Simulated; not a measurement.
Subject: the energy of one form of WN over another. The value is E(A) − E(B), in meV per atom.

A: WN (NiAs type, P6₃/mmc), 4 atoms in the cell; this is a structure built by hand that this text hasn't matched to a measured one; metallic (partly filled levels) with PBE; spin state with PBE: run without spin, k-point mesh 18×18×6 on the run's own vectors.
```
CELL_PARAMETERS angstrom
      2.84928     0.00000     0.00000
     -1.42464     2.46754     0.00000
      0.00000     0.00000     5.80434
ATOMIC_POSITIONS crystal
  W  0.00000 0.00000 0.00000
  W  0.00000 0.00000 0.50000
  N  0.33333 0.66667 0.25000
  N  0.66667 0.33333 0.75000
```

B: WN (P-6m2), 2 atoms in the cell; this is a cell whose start was taken from, or built on, an entry of a structure database, and that this text hasn't matched to a measured one; metallic (partly filled levels) with PBE; spin state with PBE: run without spin, k-point mesh 18×18×12 on the run's own vectors.
```
WN
1.0
    2.86627     0.00000     0.00000
   -1.43313     2.48226     0.00000
    0.00000     0.00000     2.90602
W N
1 1
Cartesian
  0.00000   0.00000   1.45301
  1.43313   0.82742   0.00000
```

Computed with an electronic-structure code (plane waves, PAW), the program's default PAW set, cutoff 420 eV. The structures are at rest with PBE. Neutral cells; Fermi-Dirac smearing of at most 0.05 eV in the solids, energies taken to zero width. A dispersion term (D3(BJ), or D4 for r2SCAN) was computed beside these levels and is taken off wherever the name lacks it. Space groups of crystals are read within 0.01 Å. Nuclei at rest; no vibrational terms. The runs are scalar-relativistic, without spin-orbit coupling. The d electrons get no Hubbard U. No phonons were computed, so the higher form may be unstable once its symmetry is let go.

Task: Estimate the value that PBE returns for this input.

Result: -101 meV/atom for A less B, so WN (NiAs type, P6₃/mmc) (A) lies lower.

The program is a quantum-chemistry and plane-wave code.
